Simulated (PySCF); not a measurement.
Gas-phase reaction: Ga2H6 + H2 + 2 C3H5 (allyl) → 2 Ga(CH3)3

Energies from PySCF, thermal terms from the rigid-rotor harmonic-oscillator model, ideal gas at 1 bar. S°(298 K) at PBE0/def2-TZVP differs from the NASA 1993 table for C3H5 (allyl) (-17 J/mol/K); whether the harmonic model or the table's entry is off was not settled. † marks an energy on the PBE0/def2-TZVP geometry and frequencies; other levels use their own. MP2 and CCSD(T) freeze the core. Open shells (unrestricted): C3H5 (allyl) (multiplicity 2); the rest are closed-shell singlets. B3LYP is the form with VWN-RPA correlation. Ga: all electrons, no relativistic terms. Methyl groups turn as free rotors in Ga(CH3)3. Ga2H6: computed as isolated molecules; such fragments, hydroxides, amides, oligomers or adducts are transient or little studied in the gas. MP2 isn't extrapolated to the basis-set limit; its ΔH°(298 K) is -597.6 kJ in def2-SVP and -644.0 kJ in def2-TZVPP. CCSD(T) isn't extrapolated to the basis-set limit. The harmonic model lacks anharmonicity and excited electronic states, which grow with temperature; levels with a mode under 35 cm⁻¹ are left out. Warning, spin contamination: C3H5 (allyl) (CCSD(T)/def2-SVP†, MP2/def2-SVP†, MP2/def2-TZVPP†).

```json
[
 {"level": "B3LYP/def2-TZVP†", "ΔE electronic, kJ": "-548", "ΔH°(298 K), kJ": "-484", "ΔS°(298 K), J/K": "-230", "ΔG°(2500 K), kJ": "157"},
 {"level": "BLYP/def2-TZVP†", "ΔE electronic, kJ": "-522", "ΔH°(298 K), kJ": "-458", "ΔS°(298 K), J/K": "-230", "ΔG°(2500 K), kJ": "184"},
 {"level": "CCSD(T)/def2-SVP†", "ΔE electronic, kJ": "-564", "ΔH°(298 K), kJ": "-500", "ΔS°(298 K), J/K": "-230", "ΔG°(2500 K), kJ": "141"},
 {"level": "MP2/def2-SVP†", "ΔE electronic, kJ": "-661", "ΔH°(298 K), kJ": "-598", "ΔS°(298 K), J/K": "-230", "ΔG°(2500 K), kJ": "44"},
 {"level": "MP2/def2-TZVPP†", "ΔE electronic, kJ": "-708", "ΔH°(298 K), kJ": "-644", "ΔS°(298 K), J/K": "-230", "ΔG°(2500 K), kJ": "-2"},
 {"level": "PBE/def2-SVP", "ΔE electronic, kJ": "-565", "ΔH°(298 K), kJ": "-503", "ΔS°(298 K), J/K": "-230", "ΔG°(2500 K), kJ": "134"},
 {"level": "PBE/def2-TZVP†", "ΔE electronic, kJ": "-576", "ΔH°(298 K), kJ": "-512", "ΔS°(298 K), J/K": "-230", "ΔG°(2500 K), kJ": "130"},
 {"level": "ωB97M-V/def2-TZVP†", "ΔE electronic, kJ": "-609", "ΔH°(298 K), kJ": "-545", "ΔS°(298 K), J/K": "-230", "ΔG°(2500 K), kJ": "96"},
 {"level": "ωB97X-V/def2-TZVP†", "ΔE electronic, kJ": "-612", "ΔH°(298 K), kJ": "-548", "ΔS°(298 K), J/K": "-230", "ΔG°(2500 K), kJ": "94"}
]
```
ΔH° is lowest at MP2/def2-TZVPP† and highest at BLYP/def2-TZVP†. No reference value is set beside these.
